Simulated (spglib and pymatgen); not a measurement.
HfCrCuS4: one structure

Space group Imma (No. 74); a = 7.202 Å, b = 7.236 Å, c = 10.138 Å, α = 90.00°, β = 90.00°, γ = 90.00°

```
atom  site  symmetry       x       y       z
----  ----  --------  ------  ------  ------
Hf      4d     .2/m.  0.2500  0.2500  0.7500
Cr      4b     2/m..  0.0000  0.0000  0.5000
Cu      4e       mm2  0.0000  0.2500  0.1211
S       8h       m..  0.0000  0.0029  0.7401
S       8i       .m.  0.2704  0.2500  0.0010
```

### Question
List the spots of the zero-order Laue zone for the beam along [100].

### Answer
one of each Friedel pair, out to 0.55 1/Å (kinematic intensities, thin crystal, no double diffraction; above 0.5 % of the strongest):

```csv
hkl,g (1/Å),d (Å),I (%)
011,0.170,5.889,17
0 1 -1,0.170,5.889,17
002,0.197,5.069,6.1
020,0.276,3.618,19
013,0.327,3.062,33
0 1 -3,0.327,3.062,33
022,0.340,2.945,1.3
0 2 -2,0.340,2.945,1.3
004,0.395,2.534,100
031,0.426,2.346,4.3
0 3 -1,0.426,2.346,4.3
033,0.509,1.963,16
0 3 -3,0.509,1.963,16
015,0.512,1.952,15
0 1 -5,0.512,1.952,15
040,0.553,1.809,99
```

The structure is the DFT-relaxed one (GGA, GGA+U or r2SCAN) of Materials Project entry mp-1224445. (spglib and pymatgen; tolerance 0.01 Å.)
